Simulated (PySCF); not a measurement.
Gas-phase reaction: GeF3 + GeH3F ⇌ 3 H + 2 GeF2

Computed with PySCF (xtb for GFN2) and rigid-rotor harmonic-oscillator thermochemistry at 1 bar. † marks an energy on the PBE0/def2-TZVP geometry and frequencies; other levels use their own. MP2 and CCSD(T) freeze the core. 6-31G* has spherical d functions here. Open shells (unrestricted): GeF3 (multiplicity 2), H (multiplicity 2); the rest are closed-shell singlets. GFN2 has no spin-polarisation term. B3LYP is the form with VWN-RPA correlation. Ge: all electrons, no relativistic terms. GeF3: computed as isolated molecules; such fragments, hydroxides, amides, oligomers or adducts are transient or little studied in the gas. MP2 isn't extrapolated to the basis-set limit; its ΔH°(298 K) is 557.6 kJ in def2-SVP and 574.6 kJ in def2-TZVPP. CCSD(T) isn't extrapolated to the basis-set limit; its ΔH°(298 K) is 572.0 kJ in def2-SVP and 598.3 kJ in def2-TZVPP. The harmonic model lacks anharmonicity and excited electronic states, which grow with temperature; levels with a mode under 35 cm⁻¹ are left out.

```csv
level,"ΔE electronic, kJ","ΔH°(298 K), kJ","ΔS°(298 K), J/K","ΔG°(800 K), kJ"
B3LYP/6-31G*,596,549,334,273
B3LYP/def2-TZVP†,602,554,334,278
BLYP/def2-TZVP†,564,515,334,239
CCSD(T)/def2-SVP†,620,572,334,296
CCSD(T)/def2-TZVPP†,647,598,334,322
GFN2-xTB,501,459,318,197
HF/def2-TZVP†,533,485,334,209
MP2/def2-SVP†,606,558,334,282
PBE0/def2-QZVP†,616,568,334,292
PBE0/def2-SVP†,619,571,334,295
```
ΔH° is lowest at GFN2-xTB and highest at CCSD(T)/def2-TZVPP†. No reference value is set beside these.
